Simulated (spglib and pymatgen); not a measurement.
# TbSnIr: one structure

Data:

```
CELL_PARAMETERS angstrom
      7.42999     0.00000     0.00000
     -3.71499     6.43456     0.00000
      0.00000     0.00000     3.98703
ATOMIC_POSITIONS crystal
  Tb 0.59285 0.00000 0.00000
  Tb 0.40715 0.40715 0.00000
  Tb 0.00000 0.59285 0.00000
  Sn 0.25720 0.00000 0.50000
  Sn 0.74280 0.74280 0.50000
  Sn 0.00000 0.25720 0.50000
  Ir 0.33333 0.66667 0.50000
  Ir 0.66667 0.33333 0.50000
  Ir 0.00000 0.00000 0.00000
```

Question: Find the space group, the conventional cell and the occupied Wyckoff positions.

Answer: Hexagonal, point group -6m2, Pearson symbol hP9; the primitive cell holds 9 atoms. Sites, in one of the equivalent choices of origin:

Space group P-62m (No. 189); a = b = 7.430 Å, c = 3.987 Å, α = β = 90.00°, γ = 120.00°

| atom | site | symmetry | x | y | z |
|---|---|---|---|---|---|
| Tb | 3f | m2m | 0.0000 | 0.5928 | 0.0000 |
| Sn | 3g | m2m | 0.7428 | 0.7428 | 0.5000 |
| Ir | 2d | -6.. | 0.3333 | 0.6667 | 0.5000 |
| Ir | 1a | -62m | 0.0000 | 0.0000 | 0.0000 |

Structure: Materials Project mp-1205755, relaxed with DFT. Worked out with spglib and pymatgen to 0.01 Å.
